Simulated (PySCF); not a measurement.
Gas-phase reaction: GeH4 + 4 SiH3 + Ge3H8 → 4 H3SiGeH3

Energies from PySCF, thermal terms from the rigid-rotor harmonic-oscillator model, ideal gas at 1 bar. † marks an energy on the PBE0/def2-TZVP geometry and frequencies; other levels use their own. MP2 and CCSD(T) freeze the core. 6-31G* has spherical d functions here. Open shells (unrestricted): SiH3 (multiplicity 2); the rest are closed-shell singlets. B3LYP is the form with VWN-RPA correlation. Ge: all electrons, no relativistic terms. MP2 isn't extrapolated to the basis-set limit; its ΔH°(298 K) is -576.6 kJ in def2-SVP and -612.1 kJ in def2-TZVPP. CCSD(T) isn't extrapolated to the basis-set limit. The harmonic model lacks anharmonicity and excited electronic states, which grow with temperature; levels with a mode under 35 cm⁻¹ are left out. Internal rotation in Ge3H8, H3SiGeH3 is treated as a harmonic vibration of one conformer, which makes the entropy rough.

ΔH° and ΔS° at 298 K: B3LYP/6-31G* -596 kJ, -303 J/K; CCSD(T)/def2-SVP† -579 kJ, -301 J/K; HF/def2-TZVP† -449 kJ, -301 J/K; MP2/def2-SVP† -577 kJ, -301 J/K; PBE0/def2-SVP† -608 kJ, -301 J/K.

**Question.** With the heat capacities included, give log10 K (1 bar) at 500, 800, 1600, 1800, 2000 K from B3LYP/6-31G*, CCSD(T)/def2-SVP†, HF/def2-TZVP†, MP2/def2-SVP†, PBE0/def2-SVP†.

**Answer.** 
```csv
T (K),B3LYP/6-31G*,CCSD(T)/def2-SVP†,HF/def2-TZVP†,MP2/def2-SVP†,PBE0/def2-SVP†
500,46.4,44.8,31.2,44.6,47.8
800,23.3,22.3,13.8,22.1,24.2
1600,4.4,4.0,-0.3,3.9,4.9
1800,2.3,2.0,-1.8,1.9,2.8
2000,0.7,0.4,-3.0,0.4,1.2
```
